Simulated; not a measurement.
The lowest singlet and triplet of C2H2 (SMILES [C]=C); geometries from B3LYP-D3(BJ)/def2-TZVP, each state relaxed from the structure named, with no frequency check.
Singlet (charge 0, multiplicity 1):
```xyz
4

C      0.8163    -0.0092    -0.0001
C     -0.4744     0.0053     0.0000
H     -1.0152     0.9487    -0.0006
H     -1.0362    -0.9257     0.0008
```

A positive gap puts the triplet lower; no zero-point energy. U- takes an unrestricted singlet (broken symmetry where lower, unprojected). The triplet is unrestricted in single-reference levels. Active spaces average the two states.

Frozen-core correlation.

Programs: an electronic-structure code. Values without a source in brackets are computed.

Q: Give the gap E(singlet) − E(triplet), vertical, at the singlet's geometry at the level U-wB97M-V/def2-TZVPP.

A: -220 kJ/mol

Q: Estimate the gap E(singlet) − E(triplet), vertical, at the singlet's geometry that FIC-NEVPT4(SD) on SA-CASSCF(4,4)/cc-pVQZ returns for this input.

A: -199 kJ/mol

Q: Give the gap E(singlet) − E(triplet), vertical, at the singlet's geometry at the level SC-NEVPT2 on SA-CASSCF(4,4)/cc-pVDZ.

A: -185 kJ/mol
